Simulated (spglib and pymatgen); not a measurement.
Simulated powder pattern, Cu Kα1, λ = 1.54056 Å (kinematic, ideal powder, no thermal factors, no anomalous dispersion; the 14 strongest lines at most, above 1 %, up to 2θ = 90°):

| 2θ (°) | I/Imax (%) |
|---|---|
| 14.62 | 16 |
| 33.05 | 26 |
| 36.31 | 64 |
| 44.21 | 100 |
| 44.87 | 34 |
| 47.45 | 12 |
| 52.30 | 8.0 |
| 54.61 | 8.0 |
| 56.85 | 7.3 |
| 63.28 | 8.5 |
| 70.83 | 16 |
| 74.72 | 9.2 |
| 77.11 | 11 |
| 86.02 | 13 |

Task: To which candidate does the pattern belong?
(A) ZnS, P3m1 (No. 156), a = b = 3.8085 Å, c = 31.1364 Å, α = β = 90.00°, γ = 120.00°
(B) ZnS, P3m1 (No. 156), a = b = 3.8095 Å, c = 43.6273 Å, α = β = 90.00°, γ = 120.00°
(C) SrZn13, Fm-3c (No. 226), a = b = c = 12.1093 Å, α = β = γ = 90.00°
(D) ZnS, P6₃mc (No. 186), a = b = 3.8073 Å, c = 31.1424 Å, α = β = 90.00°, γ = 120.00°

Result: C, SrZn13, Fm-3c (No. 226), a = b = c = 12.1093 Å, α = β = γ = 90.00°

Other candidates: ZnS, DFT-relaxed, Materials Project mp-557054; ZnS, DFT-relaxed, Materials Project mp-561258; ZnS, DFT-relaxed, Materials Project mp-557308.

The structure is the DFT-relaxed one (GGA, GGA+U or r2SCAN) of Materials Project entry mp-672707. Worked out with spglib and pymatgen to 0.01 Å.
